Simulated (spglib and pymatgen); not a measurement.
Input:

```
CELL_PARAMETERS angstrom
     -1.81468     3.20671     5.49983
      1.81468    -3.20671     5.49983
      1.81468     3.20671    -5.49983
ATOMIC_POSITIONS crystal
  La 0.70083 0.20083 0.50000
  La 0.29917 0.79917 0.50000
  La 0.00000 0.00000 0.00000
  B  0.35828 0.50000 0.85828
  B  0.64172 0.50000 0.14172
  N  0.36283 0.61727 0.74556
  N  0.63717 0.38273 0.25444
  N  0.87171 0.61727 0.25444
  N  0.12829 0.38273 0.74556
```

### Question
Reduce this cell to its standard setting and name the space group.

### Answer
Orthorhombic, point group mmm, Pearson symbol oI18; the primitive cell holds 9 atoms. Sites, in one of the equivalent choices of origin:

Space group Immm (No. 71); a = 3.629 Å, b = 6.413 Å, c = 11.000 Å, α = 90.00°, β = 90.00°, γ = 90.00°

```tsv
atom	site	symmetry	x	y	z
La	4j	mm2	0.0000	0.5000	0.2008
La	2a	mmm	0.0000	0.0000	0.0000
B	4h	m2m	0.0000	0.1417	0.5000
N	8l	m..	0.0000	0.2544	0.3827
```

The structure is the DFT-relaxed one (GGA, GGA+U or r2SCAN) of Materials Project entry mp-569935. By spglib and pymatgen, symprec 0.01 Å.
